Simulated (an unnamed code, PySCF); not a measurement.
Gas-phase reaction in SMILES: COB(F)F -> [CH2]OB(F)F + H atom (the C-H bond at the site shown breaks; other sites are not compared here)
Geometries: B3LYP-D3(BJ)/def2-TZVP minima from the unnamed code, one conformer each, not searched for the lowest. Frequencies are from the unnamed code.

Wanted: bond dissociation energy (0 K, with B3LYP-D3(BJ) harmonic zero-point energies), in kcal/mol. Valence correlation only, unless marked. Open shells are spin-unrestricted. Spin-orbit coupling is left out. No relativistic terms. CBS marks a two-point X^-3 extrapolation of the correlation energy; Hartree-Fock from the larger set. The bracket is a focal-point correction in the basis named.

| level | program | bond dissociation energy (kcal/mol) |
|---|---|---|
| HF/6-31G* | unnamed code | 73.5 |
| HF-D4/def2-TZVPD | PySCF + dftd4 | 73.3 |
| r2SCAN-D4/def2-TZVPD | unnamed code + dftd4 | 91.3 |
| PBE0/def2-SVP | unnamed code | 92.3 |
| CCSD/6-31G | unnamed code | 88.1 |
| CCSD/cc-pVTZ | unnamed code | 95.6 |
| RI-MP2/CBS(cc-pVTZ,cc-pVQZ)+[CCSD(T)-MP2]/cc-pVTZ | unnamed code | 98.0 |
